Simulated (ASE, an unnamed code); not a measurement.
# Electronic structure of random rock-salt alloy of NbC and TiC (64 atoms)

What does DFT give for random rock-salt alloy of NbC and TiC (64 atoms) as built?

Method: Kohn-Sham DFT, r2SCAN, PAW (set soft_2), plane waves, in the unnamed code.

### Step 1. Set-up

The cell holds 64 atoms: 28 Nb, 32 C and 4 Ti. Its edges and angles: a = 8.905 Å, b = 8.905 Å, c = 8.905 Å, α = 90.0°, β = 90.0°, γ = 90.0°. It derives from NbC (rock-salt) and TiC, repeated 2×2×2. Rock-salt NbC, 2 x 2 x 2 conventional cells, 4 of 32 Nb sites given to Ti at random (x = 0.125), lattice by Vegard's rule (a = 4.452 Å); not relaxed, displaced by a Gaussian of 0.02 Å.

What the set-up can't give: The host structure and its lattice constant were typed by rule, without a check against the phase diagram.

### Step 2. Plane-wave single point

The electrons are solved once, with the atoms held.

input.yaml

```yaml
crystal:
  lattice:
    - [8.9046, 0.0, 0.0]
    - [0.0, 8.9046, 0.0]
    - [0.0, 0.0, 8.9046]
  atoms:
    - { symbol: Nb, position: [0.00198, 0.99925, 0.00134] }
    - { symbol: C, position: [0.25229, 0.00282, 0.99901] }
    - { symbol: Nb, position: [0.99948, 0.25151, 0.2509] }
    - { symbol: C, position: [0.25245, 0.25114, 0.25299] }
    - { symbol: Nb, position: [0.24845, 0.00358, 0.24898] }
    - { symbol: C, position: [0.00265, 0.00274, 0.24679] }
    - { symbol: Nb, position: [0.24733, 0.25407, 0.99805] }
    - { symbol: C, position: [0.00019, 0.25344, 0.99864] }
    - { symbol: Nb, position: [0.99907, 0.99993, 0.49986] }
    - { symbol: C, position: [0.25241, 0.00216, 0.49774] }
    - { symbol: Nb, position: [0.99944, 0.25377, 0.75141] }
    - { symbol: C, position: [0.25122, 0.25202, 0.75188] }
    - { symbol: Nb, position: [0.25187, 0.99711, 0.75044] }
    - { symbol: C, position: [0.99955, 0.0044, 0.74921] }
    - { symbol: Nb, position: [0.2513, 0.25076, 0.4971] }
    - { symbol: C, position: [0.99953, 0.24408, 0.49992] }
    - { symbol: Nb, position: [0.00306, 0.50025, 0.99636] }
    - { symbol: C, position: [0.25132, 0.49902, 0.99669] }
    - { symbol: Nb, position: [0.99527, 0.75288, 0.24905] }
    - { symbol: C, position: [0.24919, 0.74922, 0.25141] }
    - { symbol: Nb, position: [0.25227, 0.5018, 0.24901] }
    - { symbol: C, position: [0.00186, 0.50384, 0.25167] }
    - { symbol: Nb, position: [0.25087, 0.7517, 0.99922] }
    - { symbol: C, position: [0.00199, 0.74947, 0.99929] }
    - { symbol: Nb, position: [0.00413, 0.49872, 0.50005] }
    - { symbol: C, position: [0.24574, 0.4991, 0.499] }
    - { symbol: Ti, position: [0.0039, 0.75314, 0.74732] }
    - { symbol: C, position: [0.24863, 0.75022, 0.74831] }
    - { symbol: Nb, position: [0.24833, 0.50049, 0.74831] }
    - { symbol: C, position: [0.00459, 0.50142, 0.74448] }
    - { symbol: Nb, position: [0.25009, 0.75053, 0.50081] }
    - { symbol: C, position: [0.99637, 0.75155, 0.5004] }
    - { symbol: Nb, position: [0.50316, 0.99722, 0.99971] }
    - { symbol: C, position: [0.7508, 0.99706, 0.99745] }
    - { symbol: Nb, position: [0.50091, 0.24542, 0.2496] }
    - { symbol: C, position: [0.74713, 0.24815, 0.25008] }
    - { symbol: Nb, position: [0.74716, 0.00106, 0.24907] }
    - { symbol: C, position: [0.49754, 0.00291, 0.24783] }
    - { symbol: Nb, position: [0.75156, 0.24957, 0.99909] }
    - { symbol: C, position: [0.49924, 0.24518, 0.00159] }
    - { symbol: Nb, position: [0.4997, 0.00135, 0.49724] }
    - { symbol: C, position: [0.74893, 0.00268, 0.50029] }
    - { symbol: Nb, position: [0.49857, 0.25024, 0.74978] }
    - { symbol: C, position: [0.74458, 0.25145, 0.75066] }
    - { symbol: Nb, position: [0.75159, 0.00069, 0.74798] }
    - { symbol: C, position: [0.50091, 0.99732, 0.75152] }
    - { symbol: Nb, position: [0.74943, 0.24702, 0.50072] }
    - { symbol: C, position: [0.49981, 0.25283, 0.49833] }
    - { symbol: Nb, position: [0.50255, 0.50026, 0.00275] }
    - { symbol: C, position: [0.74799, 0.50166, 0.00037] }
    - { symbol: Ti, position: [0.50014, 0.7481, 0.2502] }
    - { symbol: C, position: [0.75039, 0.75163, 0.25293] }
    - { symbol: Nb, position: [0.75193, 0.4992, 0.25096] }
    - { symbol: C, position: [0.5039, 0.49551, 0.24803] }
    - { symbol: Nb, position: [0.75154, 0.74902, 0.00249] }
    - { symbol: C, position: [0.49748, 0.74643, 0.00219] }
    - { symbol: Nb, position: [0.49883, 0.50006, 0.49944] }
    - { symbol: C, position: [0.74935, 0.50038, 0.50417] }
    - { symbol: Ti, position: [0.49673, 0.74878, 0.75087] }
    - { symbol: C, position: [0.75343, 0.74983, 0.75155] }
    - { symbol: Ti, position: [0.75097, 0.49885, 0.75093] }
    - { symbol: C, position: [0.50068, 0.50038, 0.749] }
    - { symbol: Nb, position: [0.74997, 0.75788, 0.49975] }
    - { symbol: C, position: [0.50022, 0.74925, 0.50376] }
kpoints:
  mp_grid: { grid: [2, 2, 2] }
hamiltonian:
  xc: r2scan
scf:
  occupations: { method: gaussian, width: 0.025 }
output:
  forces: true
  stress: true
  populations: true
  dos:
    method: { smearing: { sigma: 0.08 } }
    de: 0.1
    projected: { site_lists: { C: [C], Nb: [Nb], Ti: [Ti] } }
  eigenvalues: true
  write_density: true
  write_potential: true
  volumetric_format: npy
```

Launch:

```console
$ dft run input.yaml --threads 8 --pin off --max-ram 15872MiB --backend cpu --events-out ev --progress --plain --runs-dir out
```

Output:

```text
Engine: dft, aarch64-unknown-linux-gnu
Pseudopotentials: kind: paw
Pseudopotential: Nb, paw, valence charge 13, recommended cutoff 500 eV (meta_gga), Nb.paw
Pseudopotential: C, paw, valence charge 4, recommended cutoff 500 eV (meta_gga), C.paw
Pseudopotential: Ti, paw, valence charge 12, recommended cutoff 500 eV (meta_gga), Ti.paw
[... 6 lines on functional and potentials left out ...]
Crystal: 64 atoms, lattice volume = 706.063 Å³
Basis set: ecut = 500 eV, 17845 PW (Γ), exchange–correlation on 288×288×288 points (64 copies of the dense FFT grid, shifted against one another)
Bands: 334, of which v1, the nominal top of the filled ones, is band 270 counted from 1 (269 counted from 0)
Symmetry: 1 space group operations
Space group: P1 (ITA 1), of the structure as read, at distance tolerance 8.9e-5 Å
k-points: 8
[... 10 lines on functional and potentials left out ...]
Initial density: superposition of atomic densities (neutral atoms: chi_scale 0, normalization atom), corrected by the library's trained network
Initial wavefunctions: pseudopotential atomic-orbital guess
Functional: x = r2scan, c = r2scan; τ floored in thin density (d = 2e-4 eV/Å³)
SCF iter   1: F=—  HF=-145893.722668 eV  |F-HF|=—  |Δ(HF+E_count)|=         —  Δρ=1.74e-2  dr2=2.96e0  dr2_τ=5.26e0  ethr=1.77e-3  ⟨swp⟩=5.2  Hψ=9894  notcnv=0  defer=278
preconditioner: auto → Kerker (q_TF=auto, 2.609 Å⁻¹)  [metal: Δε(μ)=0.015 eV  Ē_g=7.877 eV  σ=0.025 eV  W_gap=0.31  n_scr=202 (ndim 8)  ℏωp=23.6 eV  f_vac=0.000  D(μ)=35.08/eV (n_scr^D=340)]
SCF iter   2: F=—  HF=-145893.985870 eV  |F-HF|=—  |Δ(HF+E_count)|=   2.63e-1  Δρ=6.58e-3  dr2=2.46e-1  dr2_τ=7.30e-2  ethr=5.49e-4  ⟨swp⟩=2.0  Hψ=4289  notcnv=0  defer=439
SCF iter   3: F=—  HF=-145894.010594 eV  |F-HF|=—  |Δ(HF+E_count)|=   2.47e-2  Δρ=3.21e-3  dr2=5.08e-2  dr2_τ=6.12e-3  ethr=4.55e-5  ⟨swp⟩=2.1  Hψ=3187  notcnv=0  defer=439
SCF iter   4: F=—  HF=-145894.023926 eV  |F-HF|=—  |Δ(HF+E_count)|=   1.33e-2  Δρ=1.55e-3  dr2=1.21e-2  dr2_τ=1.13e-3  ethr=9.40e-6  ⟨swp⟩=2.0  Hψ=3212  notcnv=0  defer=439
SCF iter   5: F=—  HF=-145894.029534 eV  |F-HF|=—  |Δ(HF+E_count)|=   5.61e-3  Δρ=4.58e-4  dr2=2.25e-3  dr2_τ=1.45e-4  ethr=2.24e-6  ⟨swp⟩=2.0  Hψ=4241  notcnv=0  defer=439
SCF iter   6: F=—  HF=-145894.030233 eV  |F-HF|=—  |Δ(HF+E_count)|=   6.98e-4  Δρ=2.91e-4  dr2=1.00e-3  dr2_τ=5.13e-5  ethr=4.17e-7  ⟨swp⟩=2.0  Hψ=4415  notcnv=0  defer=439
SCF iter   7: F=—  HF=-145894.030390 eV  |F-HF|=—  |Δ(HF+E_count)|=   1.57e-4  Δρ=9.64e-5  dr2=7.94e-5  dr2_τ=6.94e-6  ethr=1.85e-7  ⟨swp⟩=2.0  Hψ=4374  notcnv=0  defer=439
SCF iter   8: F=—  HF=-145894.031690 eV  |F-HF|=—  |Δ(HF+E_count)|=   1.30e-3  Δρ=3.37e-5  dr2=1.05e-5  dr2_τ=1.18e-6  ethr=1.47e-8  ⟨swp⟩=2.0  Hψ=4554  notcnv=0  defer=439
SCF iter   9: F=—  HF=-145894.031696 eV  |F-HF|=—  |Δ(HF+E_count)|=   5.98e-6  Δρ=1.83e-5  dr2=3.88e-6  dr2_τ=2.49e-7  ethr=1.94e-9  ⟨swp⟩=2.0  Hψ=4401  notcnv=0  defer=439
SCF iter  10: F=—  HF=-145894.031696 eV  |F-HF|=—  |Δ(HF+E_count)|=   1.82e-7  Δρ=7.15e-6  dr2=5.29e-7  dr2_τ=4.78e-8  ethr=7.18e-10  ⟨swp⟩=2.0  Hψ=4399  notcnv=0  defer=439
SCF iter  11: F=-145894.031696 eV  HF=-145894.031696 eV  |F-HF|=2.15e-9  |Δ(HF+E_count)|=   6.04e-8  Δρ=2.28e-6  dr2=5.17e-8  dr2_τ=5.83e-9  ethr=1.85e-11  ⟨swp⟩=14.0  Hψ=18314  notcnv=0
SCF 1 converged in 11 iterations: F = -145894.031696 eV  dr2 = 5.17e-8
  greatest PAW one-centre occupation: 1.001 electrons in one spin orbital (limit 2), on the Ti atom at site 50 (counted from 0), in its partial waves of l = 1
SCF converged after 11 iterations
Free energy (F): -145894.031696 eV
Harris-Foulkes:  -145894.031696 eV  (|F-HF|=2.15e-9)
Internal energy: -145894.016193 eV  (E = F + TS)
E sigma→0 (E₀):  -145894.023945 eV
Entropy (-TS):   -0.015503 eV (-0.242 meV/atom)
Fermi energy:    18.313253 eV
--- Per-component energies (eV) ---
  E_band       = -1775.374443
  E_kinetic    = 15016.788302
  E_local      = -22688.256950  (includes V_loc(G=0)·N_el)
  E_nonlocal   = 4127.162997
  E_hartree    = 7214.531474
  E_xc         = -6696.505694
  E_vxc        = -9314.549971  (∫ρ·V_xc dr)
  E_paw        = -93936.070509  (= ΣΔE_a)
  E_vpaw       = -3899.724030  (= ΣTr[D̂ρ^β])
  E_aug_tail   = 0.000593  (compensation charges beyond the density's cutoff)
  E_vtau       = 554.146540  (kinetic-family band-sum trace: ∫τ·v_τ [+ j·A + Jᵃ·Aᵃ] dr)
  E_ewald      = -48924.471759
  E_core_change = -7.194648  (= ΣΔE_core)
  E_smearing   = -0.015503  (= −TS)
  E_closure    = -0.000000  (closes the sum)
  Σ components = -145894.031696   (vs F -145894.031696, Δ=0.00e0)
--- Forces (eV/Å), atoms counted from 1 ---
  atom   1  Nb    -0.36474266     0.55565574    -0.18460000
  atom   2  C     -0.08386309    -0.37338784    -0.04301926
  atom   3  Nb     0.20199320    -0.15518716    -0.43081512
  atom   4  C     -0.17740963    -0.01262132    -0.53219604
  atom   5  Nb     0.27425915    -0.06893384     0.06623218
  atom   6  C     -0.35710902    -0.36958663     0.30268659
  atom   7  Nb    -0.39838050    -0.26403351     0.71905493
  atom   8  C     -0.09699206    -0.34775415     0.08323972
  atom   9  Nb    -0.20078132     0.17454387    -0.32385699
  atom  10  C     -0.30826698    -0.42507749     0.31993899
  atom  11  Nb    -0.03933907    -0.29095363    -0.08295628
  atom  12  C     -0.05630435    -0.29744797    -0.32687849
  atom  13  Nb    -0.31222507     0.03102643    -0.15196629
  atom  14  C      0.25505718    -0.81132556     0.09797421
[...]
atom  63  Nb    -0.20492042    -0.43621318     0.35247320
  atom  64  C     -0.18516668     0.09546828    -0.25886007
  max |Σ_I F_I| component: 5.48e-5 eV/Å
--- Stress (GPa, compression-positive) ---
        3.749510       0.122541       0.026475
        0.122541       3.638161      -0.122138
        0.026475      -0.122138       3.402896
  P = ⅓ Tr σ = 3.5969 GPa (35.969 kbar)
--- Band table (eV; the first three rows and the last of 8) ---
  k-point 0: bands = ["-41.4056", "-41.3617", "-41.3388", "-41.3136", [... 318 levels ...], "21.1559", "21.2786", "21.2930", "21.3303", "21.3361", "21.3534", "21.3991", "21.4080", "21.4341", "21.4564", "21.4812", "21.4975"]
[...]
--- Löwdin populations: 64 sites ---
  site symbol       q [e]
     0     Nb     12.2550
     1      C      4.7006
     2     Nb     12.2746
[...]
63      C      4.7591
  spilling = 0.002940 (of n_electrons = 540.000000)
```

Wall time 81 s (8 threads of Arm Neoverse V2, shared host); peak memory 11 GiB.

Read from the output:

```
free energy                             : -145894.0317 eV
free energy per atom                    : -2279.5942 eV/atom
SCF cycles                              : 11
pressure                                : 3.597 GPa
r.m.s. force component                  : 0.3247 eV/Å
longest force                           : 1.214 eV/Å
Fermi energy                            : 18.31 eV
levels partly filled by over 2 per cent : 14
spilling of the projection              : 0.00294
```

Length of the force by element:

| element | coordination | atoms | mean length of the force (eV/Å) | spread | least | most |
| --- | --- | --- | --- | --- | --- | --- |
| C | all | 32 | 0.577 | 0.249 | 0.162 | 1.21 |
| Nb | all | 28 | 0.442 | 0.190 | 0.112 | 0.863 |
| Ti | all | 4 | 0.525 | 0.0886 | 0.412 | 0.655 |

Löwdin charges by element (they lack the spilled electrons, 0.025 e an atom on average):

| element | coordination | atoms | mean charge (e) | spread | least | most |
| --- | --- | --- | --- | --- | --- | --- |
| C | all | 32 | -0.718 | 0.0284 | -0.790 | -0.667 |
| Nb | all | 28 | 0.742 | 0.0109 | 0.706 | 0.758 |
| Ti | all | 4 | 0.945 | 0.0039 | 0.942 | 0.952 |

Charge against the make-up of the first shell:

| Nb neighbours of C | atoms | mean charge (e) |
| --- | --- | --- |
| 3 | 1 | -0.79 |
| 4 | 5 | -0.753 |
| 5 | 11 | -0.73 |
| 6 | 15 | -0.692 |

Density of states as counts of states in windows of 1 eV (from the Fermi level), total and the larger projections:

| from (eV) | to (eV) | total | Nb d | C p | Ti d | C s |
| --- | --- | --- | --- | --- | --- | --- |
| -18 | -15 | 0.0 | 0.0 | 0.0 | 0.0 | 0.0 |
| -15 | -14 | 0.2 | 0.0 | 0.0 | 0.0 | 0.1 |
| -14 | -13 | 4.1 | 0.1 | 0.1 | 0.0 | 1.7 |
| -13 | -12 | 21.4 | 5.8 | 0.3 | 0.2 | 11.0 |
| -12 | -11 | 32.7 | 7.9 | 0.4 | 0.7 | 20.1 |
| -11 | -10 | 5.5 | 0.5 | 0.1 | 0.1 | 4.3 |
| -10 | -8 | 0.0 | 0.0 | 0.0 | 0.0 | 0.0 |
| -8 | -7 | 3.0 | 1.2 | 1.2 | 0.0 | 0.1 |
| -7 | -6 | 17.7 | 7.0 | 7.9 | 0.3 | 0.4 |
| -6 | -5 | 34.5 | 13.0 | 17.4 | 0.5 | 0.4 |
| -5 | -4 | 72.3 | 31.5 | 35.1 | 1.8 | 1.2 |
| -4 | -3 | 48.4 | 20.1 | 23.1 | 3.4 | 0.6 |
| -3 | -2 | 9.8 | 3.8 | 4.1 | 1.5 | 0.0 |
| -2 | -1 | 11.0 | 3.9 | 6.2 | 0.6 | 0.0 |
| -1 | 0 | 24.7 | 13.6 | 8.4 | 1.7 | 0.2 |
| 0 | 1 | 18.5 | 12.8 | 2.5 | 2.4 | 0.4 |
| 1 | 2 | 42.0 | 25.8 | 8.4 | 6.1 | 0.6 |

The curve was stored every 0.10 eV, coarse against its broadening of 0.08 eV, so these counts are rough.

The stored curve holds about 285 of the 540 electrons; the rest, give or take the few that broadening carries across the Fermi level, lie in deeper levels below its range.

The levels nearest the highest filled one (over half full), pooled over k-points and spins:

| level less the highest filled one (eV) | occupation |
| --- | --- |
| -0.0281 | 1.95 |
| -0.0273 | 1.95 |
| -0.0168 | 1.82 |
| -0.014 | 1.76 |
| -0.0061 | 1.53 |
| 0 | 1.30 |
| 0.011 | 0.811 |
| 0.0148 | 0.648 |
| 0.0163 | 0.588 |
| 0.0167 | 0.572 |
| 0.0195 | 0.472 |
| 0.0252 | 0.297 |

Valence density in the ac plane at fractional y = 0.496, with atoms of Nb and C and Ti within 0.2 Å of it. It is the smooth field of the valence electrons, not physical close to the nuclei.

Values in e/Å³, 13 rows by 16 columns, each cell a mean:
```
4.0 1.6 0.5 1.2 1.4 0.7 0.7 2.9 3.7 1.4 0.5 1.1 1.3 0.6 0.7 3.2
0.8 0.4 0.3 0.6 0.7 0.3 0.3 0.5 0.7 0.3 0.2 0.5 0.5 0.3 0.3 0.6
1.3 0.7 0.8 3.3 3.9 1.3 0.5 1.1 1.3 0.7 0.5 4.0 5.5 1.3 0.4 1.0
1.6 0.9 1.0 4.0 4.5 1.7 0.6 1.3 1.5 0.8 0.6 5.0 6.8 1.6 0.5 1.3
0.8 0.4 0.3 0.9 1.1 0.4 0.3 0.6 0.7 0.4 0.2 0.6 0.8 0.3 0.3 0.6
3.1 1.1 0.5 1.0 1.1 0.5 0.6 2.4 2.9 1.0 0.4 1.0 1.1 0.6 0.5 2.2
4.8 2.3 0.7 1.5 1.6 0.8 1.1 4.3 4.8 2.0 0.6 1.4 1.6 0.8 0.9 4.1
1.9 0.7 0.4 0.7 0.8 0.4 0.4 1.5 1.8 0.6 0.3 0.7 0.8 0.4 0.4 1.3
0.9 0.5 0.4 1.4 1.9 0.7 0.3 0.7 0.8 0.5 0.4 1.5 2.0 0.7 0.4 0.7
1.6 0.9 1.0 4.2 4.9 2.2 0.6 1.4 1.6 0.9 1.0 4.3 4.8 2.2 0.6 1.4
1.0 0.5 0.5 2.2 2.9 1.0 0.4 0.9 1.1 0.6 0.5 2.2 2.8 1.0 0.4 0.9
1.1 0.4 0.3 0.5 0.6 0.4 0.3 1.0 1.3 0.5 0.3 0.6 0.7 0.4 0.3 0.8
4.5 1.9 0.6 1.3 1.5 0.8 0.9 3.9 4.6 2.0 0.6 1.4 1.5 0.8 0.8 3.7
```
Columns run along a (8.9 Å), rows up along c (8.9 Å). Atoms in or near the plane, at fractional coordinates: Nb at (0.00, 0.00), C at (0.25, 0.00), Nb at (0.25, 0.25), C at (0.00, 0.25), Nb at (0.00, 0.50), C at (0.25, 0.50), Nb at (0.25, 0.75), C at (0.00, 0.74), Nb at (0.50, 0.00), C at (0.75, 0.00), Nb at (0.75, 0.25), C at (0.50, 0.25), Nb at (0.50, 0.50), C at (0.75, 0.50) and more.

(Part 1 of 2 ends here.)

[Logs are printed without paths, hosts, clocks, repeated set-up lines and the standing remarks that a program may print on its own settings, such as how far it seeks lower states.]

[Hosts, paths, dates, database ids (printed as entryN), source tags and the programs' standing remarks are cut or masked in the printed files.]
